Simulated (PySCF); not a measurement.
BrHMgS, SMILES [Mg]([SH])[Br].

Coordinates come from a B3LYP-D3(BJ)/def2-TZVP optimisation. The values are those of a single conformer.

These are C-PCM-M06-2X/def2-SVP (PySCF 2.14.0) values and carry that method's errors.

The values are the electrostatic part of the solvation free energy, E(continuum) − E(gas) at the gas-phase geometry, in a cavity of scaled van der Waals radii (PySCF's table); cavitation and dispersion terms are not included. A continuum can't describe solvent molecules that bind to the metal. In vacuum the orbital gap is 7.34 eV. The dipole moment in vacuum is 1.04 D.

| solvent | ε | ΔG(elec) (kcal/mol) | dipole (D) | gap (eV) |
|---|---|---|---|---|
| water | 78.36 | -14.8 | 1.36 | 7.86 |
| tetrahydrofuran | 7.43 | -12.6 | 1.31 | 7.79 |
| 1-octanol | 9.86 | -13.2 | 1.32 | 7.81 |
